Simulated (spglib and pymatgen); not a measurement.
An unreduced description of a crystal follows.

```
CELL_PARAMETERS angstrom
      3.70261    -7.50752    13.40228
     -3.70261     7.50752     0.00000
      0.00000   -15.01504     0.00000
ATOMIC_POSITIONS crystal
  Au 0.02205 0.64169 0.30387
  Au 0.81145 0.57109 0.81827
  Au 0.81145 0.43109 0.24827
  Au 0.31145 0.93109 0.30387
  Au 0.01955 0.78179 0.56367
  Au 0.81395 0.57619 0.13107
  Au 0.51955 0.28179 0.13107
  Au 0.31395 0.93099 0.99107
  Au 0.52205 0.28169 0.81827
  Au 0.16675 0.97399 0.24287
  Au 0.52205 0.14169 0.24827
  Au 0.16675 0.73879 0.62527
  Au 0.66675 0.23879 0.87927
  Au 0.31145 0.07109 0.87387
  Au 0.66675 0.47399 0.49687
  Au 0.51955 0.13659 0.55847
  Au 0.01955 0.63659 0.99107
  Au 0.31395 0.07619 0.56367
  Au 0.02205 0.78169 0.87387
  Au 0.81395 0.43099 0.55847
  Tb 0.37895 0.56859 0.93087
  Tb 0.45455 0.64419 0.19127
  Tb 0.96715 0.15679 0.44247
  Tb 0.87895 0.06859 0.19127
  Tb 0.66675 0.85639 0.88287
  Tb 0.86635 0.05599 0.67967
  Tb 0.16675 0.35639 0.23927
  Tb 0.46715 0.65679 0.67967
  Tb 0.36635 0.55599 0.44247
  Tb 0.16675 0.35639 0.63517
  Tb 0.95455 0.14419 0.93087
  Tb 0.66675 0.85639 0.48697
  Zn 0.66675 0.85639 0.09497
  Zn 0.16675 0.35639 0.02717
  Zn 0.16675 0.35639 0.84187
  Zn 0.66675 0.85639 0.28027
```

**Question.** Find the space group, the conventional cell and the occupied Wyckoff positions.

**Answer.** Orthorhombic, point group mmm, Pearson symbol oS72; the primitive cell holds 36 atoms. Sites, in one of the equivalent choices of origin:

Space group Cmcm (No. 63); a = 7.405 Å, b = 15.015 Å, c = 13.402 Å, α = β = γ = 90.00°

```
atom  site  symmetry       x       y       z
----  ----  --------  ------  ------  ------
Tb      4c       m2m  0.0000  0.0741  0.7500
Tb      4c       m2m  0.0000  0.3218  0.2500
Tb      8f       m..  0.0000  0.6302  0.0378
Tb      8f       m..  0.0000  0.1186  0.0504
Zn      4c       m2m  0.0000  0.7192  0.2500
Zn      4c       m2m  0.0000  0.5339  0.2500
Au      8g       ..m  0.1912  0.1270  0.2500
Au     16h         1  0.2863  0.2837  0.1028
Au     16h         1  0.2150  0.4722  0.1053
```

The structure is the DFT-relaxed one (GGA, GGA+U or r2SCAN) of Materials Project entry mp-1194575. Worked out with spglib and pymatgen to 0.01 Å.
